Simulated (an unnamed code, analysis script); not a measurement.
# Energy of spin spirals in CrB2, part 2 of 2

Aim: the energy of CrB2 as its moments wind into spirals of wavevector q.

unnamed code; PBE, PAW set soft_2.

So far. Step 4 (q = (0, 0, 0)): The largest moment is 1.16 μB, against 1.13 μB in the collinear run. Step 5 (q = (0, 0, 0.333)): The energy of the cell lies 25.2 meV above that at q = 0, and the largest moment is 1.20 μB against 1.16 μB.

### 6. q = (0, 0, 0.5)

Level of this step: unnamed-code DFT, spin spiral by the generalised Bloch theorem, no spin-orbit coupling; PBE, PAW default (unnamed code).

Input file input.yaml:

```yaml
crystal:
  lattice:
    - [2.97, 0.0, 0.0]
    - [-1.485, 2.5720954492, 0.0]
    - [0.0, 0.0, 3.07]
  atoms:
    - { symbol: Cr, position: [0.0, 0.0, 0.0], spin: 1.13, spin_axis: [1.0, 0.0, 0.0] }
    - { symbol: B, position: [0.3333333333, 0.6666666667, 0.5] }
    - { symbol: B, position: [0.6666666667, 0.3333333333, 0.5] }
kpoints:
  mp_grid: { grid: [12, 12, 12] }
hamiltonian:
  xc: pbe
scf:
  occupations: { method: fermi_dirac, width: 0.05 }
  max_iter: 120
  convergence: { dr2_threshold: 1.0e-08 }
basis:
  ecutwfc: 420.0
magnetization:
  noncollinear: true
  spin_spiral: { q: [0.0, 0.0, 0.5] }
checkpoint:
  read: start
```

On the command line:

```console
$ dft run input.yaml --threads 1 --pin off --max-ram 2560MiB --backend cpu --events-out ev --progress --plain --runs-dir out
```

Numbers of over 12 decimals in the logs are rounded to 6 here.

Output:

```text
[...]
Crystal: 3 atoms, lattice volume = 23.452 Å³
Basis set: ecut = 420 eV, 443 PW (Γ)
Bands: 28, of which v1, the nominal top of the filled ones, is band 20 counted from 1 (19 counted from 0)
Symmetry: 12 space group operations
k-points: 133 of 1728
[...]
site 0: m = (+1.3596, -0.0000, +0.0000) μB, |m| = 1.3596 μB  (R = 0.95 Å)
  site 1: m = (-0.0000, -0.0000, +0.0000) μB, |m| = 0.0000 μB  (R = 0.71 Å)
  site 2: m = (-0.0000, -0.0000, +0.0000) μB, |m| = 0.0000 μB  (R = 0.71 Å)
Free energy (F): -3690.569922 eV
[...]
Internal energy: -3690.544087 eV  (E = F + TS)
E sigma→0 (E₀):  -3690.557004 eV
Entropy (-TS):   -0.025835 eV (-8.612 meV/atom)
Fermi energy:    16.467399 eV
[...]
[key lines of the parts left out:]
SCF converged after 10 iterations
Magnetization: |M| = 1.3129 μB,  M = (+1.3129, -0.0000, +0.0000) μB
```

Elapsed: 26 s, on 1 thread of Arm Neoverse V2, shared host; peak memory 0.43 GiB.

The energy of the cell lies 27.4 meV above that at q = 0, and the largest moment is 1.36 μB against 1.16 μB.

### 7. q = (0.333, 0, 0)

Edit input.yaml of step 6 so:

```diff
@@ -21,3 +21,3 @@
   noncollinear: true
-  spin_spiral: { q: [0.0, 0.0, 0.5] }
+  spin_spiral: { q: [0.33333333, 0.0, 0.0] }
 checkpoint:
```

Output:

```text
[...]
Crystal: 3 atoms, lattice volume = 23.452 Å³
Basis set: ecut = 420 eV, 443 PW (Γ)
Bands: 28, of which v1, the nominal top of the filled ones, is band 20 counted from 1 (19 counted from 0)
Symmetry: 4 space group operations
k-points: 301 of 1728
[...]
site 0: m = (+1.2052, +0.0000, +0.0000) μB, |m| = 1.2052 μB  (R = 0.95 Å)
  site 1: m = (-0.0100, +0.0025, +0.0000) μB, |m| = 0.0103 μB  (R = 0.71 Å)
  site 2: m = (-0.0100, -0.0025, +0.0000) μB, |m| = 0.0103 μB  (R = 0.71 Å)
Free energy (F): -3690.634103 eV
[...]
Internal energy: -3690.621421 eV  (E = F + TS)
E sigma→0 (E₀):  -3690.627762 eV
Entropy (-TS):   -0.012682 eV (-4.227 meV/atom)
Fermi energy:    16.466274 eV
[...]
[key lines of the parts left out:]
SCF converged after 10 iterations
Magnetization: |M| = 1.2149 μB,  M = (+1.2149, +0.0000, +0.0000) μB
```

It took 55 s on 1 thread; peak memory 0.6 GiB.

The energy of the cell lies 36.8 meV below that at q = 0, and the largest moment is 1.21 μB against 1.16 μB.

### 8. q = (0.5, 0, 0)

Edit input.yaml of step 7 so:

```diff
@@ -21,3 +21,3 @@
   noncollinear: true
-  spin_spiral: { q: [0.33333333, 0.0, 0.0] }
+  spin_spiral: { q: [0.5, 0.0, 0.0] }
 checkpoint:
```

Output:

```text
[...]
Crystal: 3 atoms, lattice volume = 23.452 Å³
Basis set: ecut = 420 eV, 443 PW (Γ)
Bands: 28, of which v1, the nominal top of the filled ones, is band 20 counted from 1 (19 counted from 0)
Symmetry: 4 space group operations
k-points: 301 of 1728
[...]
site 0: m = (+1.2442, +0.0000, +0.0000) μB, |m| = 1.2442 μB  (R = 0.95 Å)
  site 1: m = (-0.0033, +0.0058, +0.0000) μB, |m| = 0.0066 μB  (R = 0.71 Å)
  site 2: m = (-0.0033, -0.0058, +0.0000) μB, |m| = 0.0066 μB  (R = 0.71 Å)
Free energy (F): -3690.641059 eV
[...]
Internal energy: -3690.627814 eV  (E = F + TS)
E sigma→0 (E₀):  -3690.634436 eV
Entropy (-TS):   -0.013245 eV (-4.415 meV/atom)
Fermi energy:    16.534343 eV
[...]
[key lines of the parts left out:]
SCF converged after 12 iterations
Magnetization: |M| = 1.2069 μB,  M = (+1.2069, +0.0000, +0.0000) μB
```

Wall time 74 s (1 thread); peak memory 0.62 GiB.

The energy of the cell lies 43.7 meV below that at q = 0, and the largest moment is 1.24 μB against 1.16 μB.

The other 2 runs of this kind were made alike; their results stand in the table below.

### 9. Another try

A test of how the program answers to a changed input.

Edit input.yaml of step 8 so:

```diff
@@ -10,3 +10,3 @@
 kpoints:
-  mp_grid: { grid: [12, 12, 12] }
+  mp_grid: { grid: [0, 12, 12] }
 hamiltonian:
@@ -22,3 +22 @@
   spin_spiral: { q: [0.5, 0.0, 0.0] }
-checkpoint:
-  read: start
```

On the command line:

```console
$ dft run input.yaml --threads 2 --pin off --max-ram 5120MiB --backend cpu --events-out ev --progress --plain --runs-dir out
```

Output:

```text
Error: invalid value for `kpoints.mp_grid.grid`: each dimension must be in 1..=255
```

It took 0.03 s on 2 threads; peak memory 0.05 GiB.

The run ended with an error.

The program's message: “Error: invalid value for `kpoints.mp_grid.grid`: each dimension must be in 1..=255”

The change that led to it: kpoints.mp_grid.grid = [0, 12, 12].

### 10. The spirals together

| q (reciprocal lattice) | path length (1/Å) | E(q) − E(0) (meV a magnetic atom) | \|m\| Cr no. 1 (μB) |
| --- | --- | --- | --- |
| (0, 0, 0) | 0.000 | 0.00 | 1.16 |
| (0.333, 0, 0) | 0.814 | -36.76 | 1.21 |
| (0.5, 0, 0) | 1.221 | -43.71 | 1.24 |
| (0.333, 0.333, 0) | 1.927 | -48.17 | 1.24 |
| (0.167, 0.167, 0) | 2.632 | -31.38 | 1.22 |
| (0, 0, 0) | 3.337 | 0.00 | 1.16 |
| (0, 0, 0.333) | 4.019 | 25.23 | 1.20 |
| (0, 0, 0.5) | 4.360 | 27.43 | 1.36 |

### 11. Results

| Quantity | Value |
| --- | --- |
| lowest point of the path | q = (0.333, 0.333, 0), -48.2 meV a magnetic atom from q = 0 |
| highest point | 27.4 meV a magnetic atom |

**Reading.** The state at q = (0.333, 0.333, 0) lies 48.2 meV a magnetic atom below the ferromagnetic start, so that start is not the lowest state. The moments change by at most 18 % from their size at q = 0, a modest change. No spin model is given, since a fit of a few shells misses single points by over 4 % of their range. The 7 spiral runs took 5.2 min of wall time, added up. Energies are free energies at a smearing of 0.05 eV, and with partly filled levels differences shift, at times strongly, as the smearing goes to zero.

[Logs and program files are shortened in this print: banners, set-up blocks, solver, clock and traceback lines can be left out without a mark of their own.]

[Logs are printed without paths, hosts, clocks, repeated set-up lines and the standing remarks that a program may print on its own settings, such as how far it seeks lower states.]

[Hosts, paths, dates, database ids (printed as entryN), source tags and the programs' standing remarks are cut or masked in the printed files.]
